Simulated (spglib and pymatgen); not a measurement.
**Ba(BRh)$_{2}$ in I4/mmm**

Space group I4/mmm (No. 139); a = 3.915 Å, b = 3.915 Å, c = 11.483 Å, α = 90.00°, β = 90.00°, γ = 90.00°

```json
[
 {"atom": "Ba", "site": "2a", "symmetry": "4/mmm", "x": "0.0000", "y": "0.0000", "z": "0.0000"},
 {"atom": "B", "site": "4e", "symmetry": "4mm", "x": "0.0000", "y": "0.0000", "z": "0.3168"},
 {"atom": "Rh", "site": "4d", "symmetry": "-4m2", "x": "0.0000", "y": "0.5000", "z": "0.2500"}
]
```

Problem. How many optical modes are there at Γ, of which symmetry, and which show in IR and Raman spectra?

Solution. Point group 4/mmm, 5 atoms in the primitive cell, 15 modes. Γ = A1g + B1g + 2Eg + 3A2u + 3Eu. Acoustic: A2u + Eu. IR active: 2A2u + 2Eu. Raman active: A1g + B1g + 2Eg. Silent: none. (Labels as in phonopy's character tables, standard setting.)

Coordinates from mp-7349 of the Materials Project (computed, not measured). (spglib and pymatgen; tolerance 0.01 Å.)
